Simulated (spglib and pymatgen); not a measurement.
This cell was written in a non-standard basis with a shifted origin.

```yaml
crystal:
  lattice:
    - [-0.28864, 0.00000, 14.81276]
    - [0.00000, 3.56514, 0.00000]
    - [-7.51662, 1.78257, 0.00000]
  atoms:
    - { symbol: K, position: [0.19773, 0.92303, 0.65766] }
    - { symbol: K, position: [0.57393, 0.86903, 0.76566] }
    - { symbol: O, position: [0.50863, 0.50773, 0.48826] }
    - { symbol: O, position: [0.88583, 0.39603, 0.71166] }
    - { symbol: O, position: [0.35813, 0.68733, 0.12906] }
    - { symbol: O, position: [0.14653, 0.73443, 0.03486] }
    - { symbol: O, position: [0.85233, 0.20193, 0.09986] }
    - { symbol: O, position: [0.03013, 0.00653, 0.49066] }
    - { symbol: O, position: [0.41353, 0.10473, 0.29426] }
    - { symbol: O, position: [0.06223, 0.35203, 0.79966] }
    - { symbol: O, position: [0.20053, 0.11043, 0.28286] }
    - { symbol: O, position: [0.02693, 0.18273, 0.13826] }
    - { symbol: O, position: [0.32743, 0.48903, 0.52566] }
    - { symbol: O, position: [0.57113, 0.68163, 0.14046] }
    - { symbol: O, position: [0.83623, 0.01313, 0.47746] }
    - { symbol: O, position: [0.74473, 0.60933, 0.28506] }
    - { symbol: O, position: [0.93543, 0.77893, 0.94586] }
    - { symbol: O, position: [0.91933, 0.59013, 0.32346] }
    - { symbol: O, position: [0.70943, 0.44003, 0.62366] }
    - { symbol: O, position: [0.62513, 0.05763, 0.38846] }
    - { symbol: O, position: [0.74153, 0.78553, 0.93266] }
    - { symbol: O, position: [0.26303, 0.28433, 0.93506] }
    - { symbol: O, position: [0.44423, 0.30303, 0.89766] }
    - { symbol: V, position: [0.81403, 0.70823, 0.08726] }
    - { symbol: V, position: [0.80953, 0.48623, 0.53126] }
    - { symbol: V, position: [0.61473, 0.58453, 0.33466] }
    - { symbol: V, position: [0.40683, 0.56413, 0.37546] }
    - { symbol: V, position: [0.36483, 0.22793, 0.04786] }
    - { symbol: V, position: [0.15693, 0.20753, 0.08866] }
    - { symbol: V, position: [0.96213, 0.30583, 0.89206] }
    - { symbol: V, position: [0.95763, 0.08383, 0.33606] }
```

Q: What is the symmetry of this crystal? Give space group, standard cell and sites.

A: Monoclinic, point group 2/m, Pearson symbol mS62; the primitive cell holds 31 atoms. Sites, in one of the equivalent choices of origin:

Space group C2/m (No. 12); a = 15.033 Å, b = 3.565 Å, c = 14.816 Å, α = γ = 90.00°, β = 91.12°

```
atom  site  symmetry       x       y       z
----  ----  --------  ------  ------  ------
K       4i         m  0.0270  0.5000  0.3119
V       4i         m  0.1878  0.5000  0.0718
V       4i         m  0.4098  0.5000  0.0763
V       4i         m  0.1681  0.0000  0.5210
V       4i         m  0.1885  0.0000  0.7289
O       4i         m  0.2867  0.5000  0.1411
O       4i         m  0.2913  0.0000  0.4723
O       4i         m  0.3829  0.0000  0.0496
O       4i         m  0.0440  0.0000  0.8236
O       4i         m  0.1117  0.0000  0.6228
O       4i         m  0.2856  0.0000  0.6853
O       4i         m  0.3384  0.0000  0.2607
O       4i         m  0.0930  0.0000  0.4416
O       4i         m  0.1941  0.0000  0.0335
O       4i         m  0.1105  0.5000  0.1443
O       2a       2/m  0.0000  0.0000  0.0000
```

Coordinates from mp-581174 of the Materials Project (computed, not measured). (spglib and pymatgen; tolerance 0.01 Å.)
